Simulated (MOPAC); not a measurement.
A run for MOPAC: AM1 on SiF, 2S+1 = 2, a point of a bond scan (R = 6.475 Å).

```
AM1 1SCF PRECISE CHARGE=0 UHF MS=0.5 THREADS=1
FSi

Si    -0.00000000 1    -0.00000000 1    -0.63347173 1
F      0.00000000 1     0.00000000 1     5.84201707 1
```

It printed:

```
*******************************************************************************
 **                                                                           **
 **                              MOPAC v23.2.5                                **
 **                                                                           **
 *******************************************************************************
 ** MOPAC's Digital Object Identifier: https://doi.org/10.5281/zenodo.6511958 **
 **                                                                           **
 ** Please cite the open-source release paper for use of this MOPAC version:  **
 ** J. E. Moussa and J. J. P. Stewart (2026)                                  **
 ** MOPAC: An open-source semiempirical molecular orbital program             **
 ** J. Open Source Softw., 11(119), 8025, https://doi.org/10.21105/joss.08025 **
 *******************************************************************************

                              AM1 CALCULATION RESULTS

 *******************************************************************************
 *  AM1        - The AM1 Hamiltonian to be used
 *  UHF        - UNRESTRICTED HARTREE-FOCK CALCULATION
 *
 *
 *
 *                 CHARGE ON SYSTEM = 0
 *
 *
 *
 *  MS=        - IN MECI, MAGNETIC COMPONENT OF SPIN =  0.5
 *  PRECISE    - TIGHTER CRITERIA TO BE USED
 *  1SCF       - DO 1 SCF AND THEN STOP
 *  THREADS=1  - MULTI-THREADING NOT USED
 *  T=         - A TIME OF 172800.0 SECONDS REQUESTED
 *  DUMP=N     - RESTART FILE WRITTEN EVERY 7200.0 SECONDS REQUESTED
 *******************************************************************************
AM1 1SCF PRECISE CHARGE=0 UHF MS=0.5 THREADS=1
 FSi

   ATOM   CHEMICAL          X               Y               Z
  NUMBER   SYMBOL      (ANGSTROMS)     (ANGSTROMS)     (ANGSTROMS)

     1      Si         -0.00000000  *  -0.00000000  *  -0.63347173  *
     2       F          0.00000000  *   0.00000000  *   5.84201707  *



          CARTESIAN COORDINATES

    NO.       ATOM           X           Y           Z

     1        Si         -0.0000     -0.0000     -0.6335
     2         F          0.0000      0.0000      5.8420

  F: (AM1): M.J.S. DEWAR AND E. G. ZOEBISCH, THEOCHEM, 180, 1 (1988).
 Si: (AM1): M.J.S.DEWAR, C. JIE, ORGANOMETALLICS, 6, 1486-1490 (1987).

           Empirical Formula: Si F  =     2 atoms



      MOLECULAR POINT GROUP   :   C*v


          UHF CALCULATION, NO. OF ALPHA ELECTRONS =    6
                           NO. OF BETA  ELECTRONS =    5

 -------------------------------------------------------------------------------
 AM1 1SCF PRECISE CHARGE=0 UHF MS=0.5 THREADS=1
 FSi



     1SCF WAS SPECIFIED, SO BFGS WAS NOT USED
     SCF FIELD WAS ACHIEVED


                              AM1 CALCULATION
                                                       MOPAC v23.2.5 Linux




          FINAL HEAT OF FORMATION =        153.86712 KCAL/MOL =     643.78005 KJ/MOL


          COSMO AREA              =        113.60 SQUARE ANGSTROMS
          COSMO VOLUME            =         84.06 CUBIC ANGSTROMS

          IONIZATION POTENTIAL    =          6.232897 EV
          ALPHA SOMO LUMO (EV)    =         -6.233 -0.846
          BETA  SOMO LUMO (EV)    =         -6.233 -0.846
          NO. OF ALPHA ELECTRONS  =          6
          NO. OF BETA  ELECTRONS  =          5
          MOLECULAR WEIGHT        =         47.0839         POINT GROUP:  C*v

          MOLECULAR DIMENSIONS (Angstroms)

            Atom       Atom       Distance
            F     2   Si     1     6.47549
            F     2   Si     1     0.00000
           Si     1    F     2     0.00000


          SCF CALCULATIONS        =          1





   ATOM   CHEMICAL          X               Y               Z
  NUMBER   SYMBOL      (ANGSTROMS)     (ANGSTROMS)     (ANGSTROMS)

     1      Si         -0.00000000  *  -0.00000000  *  -0.63347173  *
     2       F          0.00000000  *   0.00000000  *   5.84201707  *

                             CARTESIAN COORDINATES

   1   Si       -0.000000000    -0.000000000    -0.633471730
   2    F        0.000000000     0.000000000     5.842017070


           Empirical Formula: Si F  =     2 atoms



      MOLECULAR POINT GROUP   :   C*v


          ALPHA EIGENVALUES
 -47.32991 -17.28239 -15.48520 -15.48520  -8.74072  -6.23290  -0.84643  -0.84643


           BETA EIGENVALUES
 -42.49992 -14.58520 -14.58520  -8.74072  -6.23290  -0.84643  -0.84643  -0.57240


              NET ATOMIC CHARGES AND DIPOLE CONTRIBUTIONS

  ATOM NO.   TYPE          CHARGE      No. of ELECS.   s-Pop       p-Pop
    1         Si           0.000000        4.0000     2.00000     2.00000
    2          F          -0.000000        7.0000     2.00000     5.00000
 DIPOLE           X         Y         Z       TOTAL
 POINT-CHG.     0.000     0.000    -0.000     0.000
 HYBRID         0.000     0.000    -0.001     0.001
 SUM            0.000     0.000    -0.001     0.001


          ATOMIC ORBITAL ELECTRON POPULATIONS

     Atom    s        px        py        pz
    1 Si   2.00000   0.00000   0.00000   2.00000
    2  F   2.00000   2.00000   2.00000   1.00000


                    (SZ)    =    0.500000
                    (S**2)  =    0.750000


          ATOMIC ORBITAL SPIN POPULATIONS

    Atom   Total    s     px     py     pz
         Atomic
    1 Si  0.0000  0.000 -0.000 -0.000  0.000
    2  F  1.0000  0.000  0.000  0.000  1.000

 **********************
 *                    *
 * JOB ENDED NORMALLY *
 *                    *
 **********************




 == MOPAC DONE ==
```

The run finished.

Cost: about 0.03 core-seconds (a rough figure).
